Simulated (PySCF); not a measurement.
p-xylylene (C8H8), SMILES C=c1ccc(=C)cc1.

Geometry optimised at PBE-D3(BJ)/def2-SVP.

The numbers are results of PBE-D3(BJ)/def2-SVP (PySCF), not measurements.

Frequencies are harmonic and unscaled.

Q: List the normal modes with their intensities. (An estimate is asked for; the answer gives what the named calculation found.)

A: 
| mode | ν (cm⁻¹) | IR (km/mol) | moving atoms (share of kinetic energy) |
|---|---|---|---|
| 1 | 109 | 0.3 | C 78 %, H 22 % |
| 2 | 274 | 0.0 | C 79 %, H 21 % |
| 3 | 314 | 0.5 | C 64 %, H 36 % |
| 4 | 369 | 0.0 | C 64 %, H 36 % |
| 5 | 386 | 0.0 | C 62 %, H 38 % |
| 6 | 455 | 0.0 | C 91 %, H 9 % |
| 7 | 478 | 25.9 | C 55 %, H 45 % |
| 8 | 612 | 0.0 | C 93 % |
| 9 | 625 | 0.0 | H 100 % |
| 10 | 668 | 0.0 | H 90 %, C 10 % |
| 11 | 742 | 0.0 | C 76 %, H 24 % |
| 12 | 772 | 5.9 | C 80 %, H 20 % |
| 13 | 808 | 0.0 | C 90 %, H 10 % |
| 14 | 811 | 0.0 | H 76 %, C 24 % |
| 15 | 814 | 1.3 | H 72 %, C 28 % |
| 16 | 845 | 0.0 | H 64 %, C 36 % |
| 17 | 861 | 96.4 | H 53 %, C 47 % |
| 18 | 922 | 1.3 | H 62 %, C 38 % |
| 19 | 954 | 0.1 | C 70 %, H 30 % |
| 20 | 956 | 0.0 | H 70 %, C 30 % |
| 21 | 974 | 0.0 | H 74 %, C 26 % |
| 22 | 977 | 0.0 | H 74 %, C 26 % |
| 23 | 1111 | 5.4 | H 85 %, C 15 % |
| 24 | 1154 | 0.0 | H 94 % |
| 25 | 1262 | 0.0 | H 69 %, C 31 % |
| 26 | 1307 | 5.7 | H 73 %, C 27 % |
| 27 | 1335 | 1.0 | C 76 %, H 24 % |
| 28 | 1356 | 0.0 | H 78 %, C 22 % |
| 29 | 1415 | 5.4 | H 73 %, C 27 % |
| 30 | 1438 | 0.0 | C 85 %, H 15 % |
| 31 | 1557 | 0.0 | C 84 %, H 16 % |
| 32 | 1588 | 0.0 | C 95 % |
| 33 | 1622 | 15.0 | C 90 %, H 10 % |
| 34 | 1661 | 0.0 | C 93 % |
| 35 | 3081 | 0.0 | H 95 % |
| 36 | 3082 | 1.8 | H 95 % |
| 37 | 3102 | 0.0 | H 92 % |
| 38 | 3102 | 4.3 | H 92 % |
| 39 | 3119 | 28.3 | H 91 %, C 9 % |
| 40 | 3122 | 0.0 | H 91 %, C 9 % |
| 41 | 3185 | 0.0 | H 89 %, C 11 % |
| 42 | 3185 | 10.3 | H 89 %, C 11 % |
